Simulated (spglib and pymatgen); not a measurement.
```cif
data_Cu4S8Sn2Zn2
_chemical_formula_sum 'Zn2 Cu4 Sn2 S8'
_space_group_name_H-M_alt 'Pmn21'
_space_group_IT_number 31
_space_group_name_Hall 'P 2ac -2'
_cell_length_a 7.72760
_cell_length_b 6.68831
_cell_length_c 6.37474
_cell_angle_alpha 90.000
_cell_angle_beta 90.000
_cell_angle_gamma 90.000
loop_
_atom_site_label
_atom_site_type_symbol
_atom_site_symmetry_multiplicity
_atom_site_Wyckoff_symbol
_atom_site_fract_x
_atom_site_fract_y
_atom_site_fract_z
_atom_site_occupancy
Zn1 Zn 2 a 0.00000 0.15962 0.00074 1
Cu1 Cu 4 b 0.24762 0.33015 0.49772 1
Sn1 Sn 2 a 0.50000 0.16965 0.00069 1
S1 S 4 b 0.24060 0.34504 0.13410 1
S2 S 2 a 0.00000 0.82251 0.11172 1
S3 S 2 a 0.00000 0.17887 0.62832 1
```

Problem. Decompose the zone-centre vibrations into irreducible representations and say which are IR or Raman active.

Solution. Point group mm2, 16 atoms in the primitive cell, 48 modes. Γ = 14A1 + 10A2 + 10B1 + 14B2. Acoustic: A1 + B1 + B2. IR active: 13A1 + 9B1 + 13B2. Raman active: 13A1 + 10A2 + 9B1 + 13B2. Silent: none. (Labels as in phonopy's character tables, standard setting.)

Problem. Which tensor components does the point group allow?

Solution. 
- Point group: mm2
- Centre of inversion: no
- Chiral (Sohncke) group: no
- Spontaneous polarisation: allowed, components z
- Dielectric tensor: 3 independent; non-zero ε11, ε22, ε33
- Piezoelectric tensor: 5 independent; non-zero d15, d24, d31, d32, d33
- Elastic tensor: 9 independent; non-zero C11, C12, C13, C22, C23, C33, C44, C55, C66

(Cartesian frame: a along x, b in the xy plane; Voigt indices.)

The structure is the DFT-relaxed one (GGA, GGA+U or r2SCAN) of Materials Project entry mp-1190224. (spglib and pymatgen; tolerance 0.01 Å.)
